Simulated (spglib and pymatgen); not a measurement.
Given:

```
K
1.0
   10.81724     0.00000     0.00000
    0.00000     5.43193     0.00000
    0.00000     0.00000    10.92195
K
8
Direct
  0.02986   0.25000   0.16128
  0.97014   0.75000   0.83872
  0.47014   0.75000   0.66128
  0.52986   0.25000   0.33872
  0.15367   0.25000   0.56765
  0.84633   0.75000   0.43235
  0.34633   0.75000   0.06765
  0.65367   0.25000   0.93235
```

### Question
Reduce this cell to its standard setting and name the space group.

### Answer
Orthorhombic, point group mmm, Pearson symbol oP8; the primitive cell holds 8 atoms. Sites, in one of the equivalent choices of origin:

Space group Pnma (No. 62); a = 10.817 Å, b = 5.432 Å, c = 10.922 Å, α = β = γ = 90.00°

| atom | site | symmetry | x | y | z |
|---|---|---|---|---|---|
| K | 4c | .m. | 0.0299 | 0.2500 | 0.1613 |
| K | 4c | .m. | 0.1537 | 0.2500 | 0.5676 |

Structure: Materials Project mp-1080043, relaxed with DFT. By spglib and pymatgen, symprec 0.01 Å.
